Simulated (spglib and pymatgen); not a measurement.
Simulated powder pattern, Co Kα, λ = 1.79026 Å (kinematic, ideal powder, no thermal factors, no anomalous dispersion; the 14 strongest lines at most, above 1 %, up to 2θ = 90°):

| 2θ (°) | I/Imax (%) |
|---|---|
| 16.13 | 42 |
| 17.19 | 54 |
| 18.53 | 100 |
| 21.89 | 25 |
| 23.64 | 24 |
| 32.99 | 23 |
| 34.45 | 69 |
| 34.48 | 73 |
| 34.99 | 67 |
| 45.06 | 35 |
| 45.30 | 29 |
| 45.93 | 34 |
| 53.73 | 50 |
| 54.25 | 25 |

Question: To which candidate does the pattern belong?
A) CsPbBr3, Pnma (No. 62), a = 8.4538 Å, b = 11.8789 Å, c = 8.1011 Å, α = β = γ = 90.00°
B) CsSrBr3, Pnma (No. 62), a = 8.5067 Å, b = 11.7924 Å, c = 8.2123 Å, α = β = γ = 90.00°
C) Cs3CoBr5, I4/mcm (No. 140), a = b = 9.7106 Å, c = 15.1113 Å, α = β = γ = 90.00°
D) CsHf2Br9, P2/c (No. 13), a = 10.1756 Å, b = 6.8818 Å, c = 13.2478 Å, α = γ = 90.00°, β = 113.30°

Answer: D, CsHf2Br9, P2/c (No. 13), a = 10.1756 Å, b = 6.8818 Å, c = 13.2478 Å, α = γ = 90.00°, β = 113.30°

Other candidates: CsPbBr3, DFT-relaxed, Materials Project mp-567629; Cs3CoBr5, DFT-relaxed, Materials Project mp-29287; CsSrBr3, DFT-relaxed, Materials Project mp-1213104.

Structure: Materials Project mp-1190089, relaxed with DFT. By spglib and pymatgen, symprec 0.01 Å.
